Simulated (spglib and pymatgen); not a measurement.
```yaml
crystal:
  lattice:
    - [4.34232, 0.00000, 0.00000]
    - [0.00000, 4.34232, 0.00000]
    - [0.00000, 0.00000, 7.04832]
  atoms:
    - { symbol: La, position: [0.00000, 0.50000, 0.30862] }
    - { symbol: La, position: [0.50000, 0.00000, 0.69138] }
    - { symbol: Ge, position: [0.00000, 0.50000, 0.81867] }
    - { symbol: Ge, position: [0.50000, 0.00000, 0.18133] }
    - { symbol: Ru, position: [0.00000, 0.00000, 0.00000] }
    - { symbol: Ru, position: [0.50000, 0.50000, 0.00000] }
```

**Question.** Give the reciprocal lattice vectors (with 2π) and the volume of the Brillouin zone.

**Answer.** rows in 1/Å:
```
1.4470  0.0000  0.0000
0.0000  1.4470  0.0000
0.0000  0.0000  0.8914
```

Zone volume 1.866 Å⁻³.

**Question.** Reduce the Γ-centred 5×5×3 Monkhorst–Pack mesh by symmetry and time reversal: how many points are left?

**Answer.** 12 of 75.

Coordinates from mp-19898 of the Materials Project (computed, not measured). By spglib and pymatgen, symprec 0.01 Å.
